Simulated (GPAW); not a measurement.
# Ta2NO2 MXene monolayer in an electric field, part 2 of 2

Aim: the dipole that a field along the normal induces in Ta2NO2 MXene monolayer.

GPAW 26.7.0; GPAW, PAW setups; layer in a repeated cell with vacuum, relaxation of atoms and in-plane cell (the session's first sound run).

So far, upper work function (eV): step 3 (plane waves, PBE) 5.27.

### Step 5. Field on

run.py

```python
import json
import numpy as np
from ase import Atoms
from gpaw import GPAW, PW
from gpaw.external import ConstantElectricField

slab = Atoms(
    ['O', 'Ta', 'N', 'Ta', 'O'],
    positions=[
        [-0.00000, 1.79270, 7.00000],
        [1.55252, 0.89635, 8.09741],
        [0.00000, -0.00000, 9.30000],
        [-0.00000, 1.79270, 10.50260],
        [1.55252, 0.89635, 11.60001]],
    cell=[[3.10505, 0.0, 0.0], [-1.55252, 2.68905, 0.0], [0.0, 0.0, 18.6]],
    pbc=[True, True, False])

slab.calc = GPAW(mode=PW(500), xc='PBE', kpts={'size': (12, 12, 1), 'gamma': True},
                 occupations={'name': 'fermi-dirac', 'width': 0.05}, nbands='160%',
                 convergence={'density': 1e-05}, maxiter=200,
                 poissonsolver={'dipolelayer': 'xy'},
                 external=ConstantElectricField(-0.1, [0, 0, 1]),
                 symmetry={'tolerance': 1e-3}, txt='slab.txt')
result = {}
energy = slab.get_potential_energy()
fermi = slab.calc.get_fermi_level()
v = slab.calc.get_electrostatic_potential().mean((0, 1)) - fermi
n = slab.calc.get_pseudo_density().mean((0, 1))
L = slab.cell[2, 2]
z = np.arange(len(v)) * L / len(v)
low, high = slab.positions[:, 2].min(), slab.positions[:, 2].max()
below, above = np.interp([low - 4.8, high + 4.8], z, v)
slopes = [np.interp(x, z, np.gradient(v, z)) for x in (low - 4.8, high + 4.8)]
eps = np.array([[slab.calc.get_eigenvalues(k, s) for k in range(len(slab.calc.get_ibz_k_points()))]
                for s in range(slab.calc.get_number_of_spins())]) - fermi
top, bottom = eps[eps < 0].max(), eps[eps > 0].min()
dipole = slab.get_dipole_moment()[2]
print(f'energy {energy:.4f} eV, Fermi level {fermi:.4f} eV, dipole {dipole:.5f} e A')
print(f'potential 4.8 A off the faces, from the Fermi level: lower {below:.4f} eV, upper {above:.4f} eV')
print(f'slope of the potential there: lower {slopes[0]:.5f}, upper {slopes[1]:.5f} eV/A')
print(f'nearest levels on the mesh: {top:.4f} and {bottom:.4f} eV')
print('magnetic moment', round(slab.get_magnetic_moment(), 3))
result.update(energy=energy, fermi=fermi, dipole=dipole, below=below, above=above, slopes=slopes, edges=[top, bottom],
              z=z.tolist(), v=v.tolist(), n=n.tolist(), positions=slab.positions.tolist(),
              forces=slab.get_forces(apply_constraint=False).tolist(), moments=slab.get_magnetic_moments().tolist())
json.dump(result, open('result.json', 'w'))
```

Started as:

```
$ OMP_NUM_THREADS=1 OPENBLAS_NUM_THREADS=1 python run.py
```

Elapsed: 3.2 min, on 1 thread of Intel Xeon Platinum 8488C (Sapphire Rapids), shared host; peak memory 0.47 GiB.

This step gave:

| Property | Result |
| --- | --- |
| dipole along the normal | -0.02572 e·Å |
| levels nearest the Fermi level on the mesh | -0.03207, 0.02021 eV from the Fermi level |
| potential below the slab, the applied field's own ramp left out | 4.992 eV from the Fermi level |
| potential above the slab, the applied field's own ramp left out | 5.549 eV from the Fermi level |

Electrostatic potential energy of an electron (without an applied field's), less the Fermi level, planar mean against z:

| z (Å) | electrostatic potential energy of an electron (without an applied field's), less the Fermi level, planar mean (eV) |
| --- | --- |
| 0.0 | 5.27 |
| 0.5 | 4.99 |
| 1.0 | 4.99 |
| 1.5 | 4.99 |
| 2.0 | 4.99 |
| 2.5 | 4.99 |
| 3.0 | 4.99 |
| 3.5 | 4.99 |
| 4.0 | 4.99 |
| 4.5 | 4.99 |
| 5.0 | 4.97 |
| 5.5 | 4.88 |
| 6.0 | 4.33 |
| 6.5 | 0.650 |
| 7.0 | -12.4 |
| 7.5 | -13.5 |
| 8.0 | -25.3 |
| 8.5 | -18.3 |
| 9.0 | -11.6 |
| 9.5 | -13.1 |
| 10.0 | -15.4 |
| 10.5 | -25.7 |
| 11.0 | -15.3 |
| 11.5 | -12.5 |
| 12.0 | -0.839 |
| 12.5 | 4.56 |
| 13.0 | 5.38 |
| 13.5 | 5.52 |
| 14.0 | 5.54 |
| 14.5 | 5.55 |
| 15.0 | 5.55 |
| 15.5 | 5.55 |
| 16.0 | 5.55 |
| 16.5 | 5.55 |
| 17.0 | 5.55 |
| 17.5 | 5.55 |
| 18.0 | 5.55 |
| 18.5 | 5.35 |

Force by atom:

```
atom  x (eV/Å)  y (eV/Å)  z (eV/Å)   size
  O1     0.000     0.000    -0.045  0.045
 Ta2     0.000     0.000    -0.032  0.032
  N3     0.000     0.000     0.001  0.001
 Ta4     0.000     0.000    -0.039  0.039
  O5     0.000     0.000     0.115  0.115
```

The dipole is now -0.0257 e Å, against 1.2e-4 in the run without a field.

### Step 6. Field on

Edit run.py of step 5 so:

```diff
@@ -21,3 +21,3 @@
                  poissonsolver={'dipolelayer': 'xy'},
-                 external=ConstantElectricField(-0.1, [0, 0, 1]),
+                 external=ConstantElectricField(-0.05, [0, 0, 1]),
                  symmetry={'tolerance': 1e-3}, txt='slab.txt')
```

It took 3.4 min on 1 thread; peak memory 0.47 GiB.

Electrostatic potential energy of an electron (without an applied field's), less the Fermi level, planar mean against z:

z (Å), electrostatic potential energy of an electron (without an applied field's), less the Fermi level, planar mean (eV) and a bar from the least value:
```
      0.0        5.3 ##############################
      0.5        5.1 ##############################
      1.0        5.1 ##############################
      1.5        5.1 ##############################
      2.0        5.1 ##############################
      2.5        5.1 ##############################
      3.0        5.1 ##############################
      3.5        5.1 ##############################
      4.0        5.1 ##############################
      4.5        5.1 ##############################
      5.0        5.1 ##############################
      5.5        5.0 ##############################
      6.0        4.5 #############################
      6.5        0.8 ##########################
      7.0      -12.3 #############
      7.5      -13.4 ############
      8.0      -25.3 
      8.5      -18.2 #######
      9.0      -11.6 ##############
      9.5      -13.1 ############
     10.0      -15.4 ##########
     10.5      -25.8 
     11.0      -15.4 ##########
     11.5      -12.6 #############
     12.0       -1.0 ########################
     12.5        4.4 #############################
     13.0        5.2 ##############################
     13.5        5.4 ##############################
     14.0        5.4 ##############################
     14.5        5.4 ##############################
     15.0        5.4 ##############################
     15.5        5.4 ##############################
     16.0        5.4 ##############################
     16.5        5.4 ##############################
     17.0        5.4 ##############################
     17.5        5.4 ##############################
     18.0        5.4 ##############################
     18.5        5.3 ##############################
```

### Step 7. Field on

Edit run.py of step 6 so:

```diff
@@ -21,3 +21,3 @@
                  poissonsolver={'dipolelayer': 'xy'},
-                 external=ConstantElectricField(-0.05, [0, 0, 1]),
+                 external=ConstantElectricField(0.05, [0, 0, 1]),
                  symmetry={'tolerance': 1e-3}, txt='slab.txt')
```

Wall time 3.3 min (1 thread); peak memory 0.47 GiB.

Electrostatic potential energy of an electron (without an applied field's), less the Fermi level, planar mean against z:

z (Å), electrostatic potential energy of an electron (without an applied field's), less the Fermi level, planar mean (eV) and a bar from the least value:
```
      0.0        5.3 ##############################
      0.5        5.4 ##############################
      1.0        5.4 ##############################
      1.5        5.4 ##############################
      2.0        5.4 ##############################
      2.5        5.4 ##############################
      3.0        5.4 ##############################
      3.5        5.4 ##############################
      4.0        5.4 ##############################
      4.5        5.4 ##############################
      5.0        5.4 ##############################
      5.5        5.3 ##############################
      6.0        4.7 #############################
      6.5        1.0 ##########################
      7.0      -12.1 #############
      7.5      -13.2 ############
      8.0      -25.1 #
      8.5      -18.2 #######
      9.0      -11.5 ##############
      9.5      -13.1 ############
     10.0      -15.5 ##########
     10.5      -25.9 
     11.0      -15.6 ##########
     11.5      -12.8 #############
     12.0       -1.2 ########################
     12.5        4.2 #############################
     13.0        5.0 ##############################
     13.5        5.1 ##############################
     14.0        5.1 ##############################
     14.5        5.1 ##############################
     15.0        5.1 ##############################
     15.5        5.1 ##############################
     16.0        5.1 ##############################
     16.5        5.1 ##############################
     17.0        5.1 ##############################
     17.5        5.1 ##############################
     18.0        5.1 ##############################
     18.5        5.2 ##############################
```

### Step 8. Field on

Edit run.py of step 7 so:

```diff
@@ -21,3 +21,3 @@
                  poissonsolver={'dipolelayer': 'xy'},
-                 external=ConstantElectricField(0.05, [0, 0, 1]),
+                 external=ConstantElectricField(0.1, [0, 0, 1]),
                  symmetry={'tolerance': 1e-3}, txt='slab.txt')
```

Run time: 3.5 min. Hardware: 1 thread; peak memory 0.47 GiB.

The dipole is now 0.0257 e Å, against 1.2e-4 in the run without a field.

### Step 9. In a field

Edit run.py of step 8 so:

```diff
@@ -21,3 +21,3 @@
                  poissonsolver={'dipolelayer': 'xy'},
-                 external=ConstantElectricField(0.1, [0, 0, 1]),
+                 external=ConstantElectricField(0.2, [0, 0, 1]),
                  symmetry={'tolerance': 1e-3}, txt='slab.txt')
```

Elapsed: 3.4 min, on 1 thread; peak memory 0.47 GiB.

Electrostatic potential energy of an electron (without an applied field's), less the Fermi level, planar mean against z:

z (Å), electrostatic potential energy of an electron (without an applied field's), less the Fermi level, planar mean (eV) and a bar from the least value:
```
        0        5.3 #############################
        1        5.8 ##############################
        2        5.8 ##############################
        3        5.8 ##############################
        4        5.8 ##############################
        5        5.8 ##############################
        6        5.1 #############################
        7      -11.8 #############
        8      -25.0 
        9      -11.5 #############
       10      -15.6 #########
       11      -15.8 #########
       12       -1.6 #######################
       13        4.6 #############################
       14        4.7 #############################
       15        4.7 #############################
       16        4.7 #############################
       17        4.7 #############################
       18        4.7 #############################
```

The dipole is now 0.0514 e Å, against 1.2e-4 in the run without a field.

### Step 10. Field on

Edit run.py of step 9 so:

```diff
@@ -21,3 +21,3 @@
                  poissonsolver={'dipolelayer': 'xy'},
-                 external=ConstantElectricField(0.2, [0, 0, 1]),
+                 external=ConstantElectricField(0.3, [0, 0, 1]),
                  symmetry={'tolerance': 1e-3}, txt='slab.txt')
```

Run time: 3.5 min. Hardware: 1 thread; peak memory 0.46 GiB.

Table of electrostatic potential energy of an electron (without an applied field's), less the Fermi level, planar mean by z:

| z (Å) | electrostatic potential energy of an electron (without an applied field's), less the Fermi level, planar mean (eV) |
| --- | --- |
| 0.0 | 5.27 |
| 0.5 | 6.11 |
| 1.0 | 6.11 |
| 1.5 | 6.11 |
| 2.0 | 6.11 |
| 2.5 | 6.11 |
| 3.0 | 6.11 |
| 3.5 | 6.11 |
| 4.0 | 6.11 |
| 4.5 | 6.10 |
| 5.0 | 6.08 |
| 5.5 | 5.98 |
| 6.0 | 5.40 |
| 6.5 | 1.65 |
| 7.0 | -11.6 |
| 7.5 | -12.8 |
| 8.0 | -24.8 |
| 8.5 | -18.0 |
| 9.0 | -11.5 |
| 9.5 | -13.2 |
| 10.0 | -15.6 |
| 10.5 | -26.2 |
| 11.0 | -16.0 |
| 11.5 | -13.3 |
| 12.0 | -1.81 |
| 12.5 | 3.50 |
| 13.0 | 4.29 |
| 13.5 | 4.41 |
| 14.0 | 4.43 |
| 14.5 | 4.43 |
| 15.0 | 4.44 |
| 15.5 | 4.44 |
| 16.0 | 4.44 |
| 16.5 | 4.44 |
| 17.0 | 4.44 |
| 17.5 | 4.44 |
| 18.0 | 4.44 |
| 18.5 | 5.03 |

The dipole is now 0.0772 e Å, against 1.2e-4 in the run without a field.

### Step 11. The series

The members are put on one axis.

This step: induced dipole against applied field (GPAW 26.7.0).

The dipole along the normal by field:

| field (V/Å) | dipole along the normal (e·Å) |
| --- | --- |
| -0.200 | -0.0514 |
| -0.100 | -0.0257 |
| -0.050 | -0.0129 |
| 0.000 | 1.2e-4 |
| 0.050 | 0.0129 |
| 0.100 | 0.0257 |
| 0.200 | 0.0514 |
| 0.300 | 0.0772 |

### Step 12. Summary of results

* work function, both faces: 5.27 eV
* dipole along the normal: 1.2e-4 e Å
* induced dipole per field: 0.257 e Å per V/Å
* out-of-plane polarisability per area, α/(ε0 A): 5.57 Å

In words: The field induces 0.257 e Å per V/Å, a polarisable thickness α/(ε0 A) of 5.57 Å beside 4.60 Å between the outermost nuclei. A perfect conductor would give the distance between its two image planes; a dielectric of thickness t gives t(1 - 1/ε). The induced dipole is linear in the field over this range. The cell holds an odd number of electrons, so without spin polarisation it must come out metallic and without a moment, whatever its true state. The layer's cell and atoms come from the relaxation; spin-orbit coupling and temperature are left out.

[Logs are printed without paths, hosts, clocks, repeated set-up lines and the standing remarks that a program may print on its own settings, such as how far it seeks lower states.]

[Hosts, paths, dates, database ids (printed as entryN), source tags and the programs' standing remarks are cut or masked in the printed files.]
